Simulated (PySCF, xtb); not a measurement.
C₂H₂BFO₂, SMILES FB1OCC1=O.

Harmonic wavenumbers (cm⁻¹) from GFN2-xTB (xtb) at its own minimum, in rising order: 151, 245, 259, 500, 559, 615, 708, 882, 926, 1017, 1086, 1133, 1209, 1389, 1421, 1855, 2974, 2979.

Q: What does PySCF with B3LYP-D3(BJ)/def2-SVP give at its own minimum? (An estimate is asked for; the answer gives what the named calculation found.)

A: 174, 265, 303, 514, 626, 646, 707, 929, 945, 992, 1154, 1173, 1303, 1447, 1548, 1912, 3058, 3133. Paired by order, the mean absolute difference is 54 cm⁻¹ and the zero-point energies are 28.5 and 29.8 kcal/mol.
